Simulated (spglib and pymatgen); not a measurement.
**Na₂RuO₃ structure problem**

An unreduced description of a crystal follows.

```
CELL_PARAMETERS angstrom
      0.86925    -4.70514     5.26288
      2.67802    -4.70514     0.00000
      5.35605     0.00000     0.00000
ATOMIC_POSITIONS crystal
  Na 0.79161 0.26186 0.59379
  Na 0.79161 0.94384 0.25280
  Na 0.29161 0.44384 0.75280
  Na 0.79161 0.62582 0.91181
  O  0.50332 0.23213 0.45976
  O  0.49767 0.87674 0.19528
  O  0.08555 0.01094 0.31032
  O  0.07990 0.65555 0.04584
  O  0.49767 0.59882 0.83424
  O  0.08555 0.28886 0.67136
  Ru 0.29161 0.11354 0.41795
  Ru 0.29161 0.77414 0.08765
```

### Question
Reduce this cell to its standard setting and name the space group.

### Answer
Monoclinic, point group 2/m, Pearson symbol mS24; the primitive cell holds 12 atoms. Sites, in one of the equivalent choices of origin:

Space group C2/m (No. 12); a = 5.3560 Å, b = 9.4103 Å, c = 5.5650 Å, α = 90.00°, β = 108.97°, γ = 90.00°

```json
[
 {"atom": "Na", "site": "4h", "symmetry": "2", "x": "0.5000", "y": "0.1590", "z": "0.5000"},
 {"atom": "Na", "site": "2c", "symmetry": "2/m", "x": "0.5000", "y": "0.5000", "z": "0.5000"},
 {"atom": "Na", "site": "2b", "symmetry": "2/m", "x": "0.0000", "y": "0.5000", "z": "0.0000"},
 {"atom": "Ru", "site": "4g", "symmetry": "2", "x": "0.0000", "y": "0.1652", "z": "0.0000"},
 {"atom": "O", "site": "8j", "symmetry": "1", "x": "0.2620", "y": "0.3195", "z": "0.2061"},
 {"atom": "O", "site": "4i", "symmetry": "m", "x": "0.2070", "y": "0.0000", "z": "0.2117"}
]
```

Coordinates from mp-37255 of the Materials Project (computed, not measured). (spglib and pymatgen; tolerance 0.01 Å.)
